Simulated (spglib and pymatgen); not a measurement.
Space group P2₁ (No. 4); a = 5.187 Å, b = 8.465 Å, c = 5.227 Å, α = 90.00°, β = 119.22°, γ = 90.00°

| atom | site | symmetry | x | y | z |
|---|---|---|---|---|---|
| Si | 2a | 1 | 0.3776 | 0.4388 | 0.6476 |
| Si | 2a | 1 | 0.2891 | 0.0636 | 0.6857 |
| O | 2a | 1 | 0.0614 | 0.5266 | 0.4709 |
| O | 2a | 1 | 0.4408 | 0.0122 | 0.0264 |
| O | 2a | 1 | 0.5637 | 0.4651 | 0.4762 |
| O | 2a | 1 | 0.3335 | 0.2511 | 0.6660 |

Q: Which reflections appear in the electron diffraction pattern down [1 -1 0]?

A: one of each Friedel pair, out to 0.69 1/Å (kinematic intensities, thin crystal, no double diffraction; above 0.5 % of the strongest):

| hkl | g (1/Å) | d (Å) | I (%) |
|---|---|---|---|
| 001 | 0.219 | 4.562 | 100 |
| 110 | 0.251 | 3.992 | 36 |
| 1 1 -1 | 0.252 | 3.967 | 37 |
| 111 | 0.398 | 2.515 | 0.6 |
| 1 1 -2 | 0.401 | 2.497 | 5.0 |
| 002 | 0.438 | 2.281 | 1.7 |
| 2 2 -1 | 0.452 | 2.211 | 0.7 |
| 220 | 0.501 | 1.996 | 11 |
| 2 2 -2 | 0.504 | 1.984 | 9.2 |
| 112 | 0.591 | 1.691 | 8.3 |
| 1 1 -3 | 0.595 | 1.682 | 16 |
| 221 | 0.627 | 1.594 | 4.4 |
| 2 2 -3 | 0.632 | 1.581 | 3.7 |
| 003 | 0.658 | 1.521 | 15 |
| 3 3 -1 | 0.686 | 1.457 | 8.7 |
| 3 3 -2 | 0.688 | 1.453 | 5.0 |

Coordinates from mp-555891 of the Materials Project (computed, not measured). (spglib and pymatgen; tolerance 0.01 Å.)
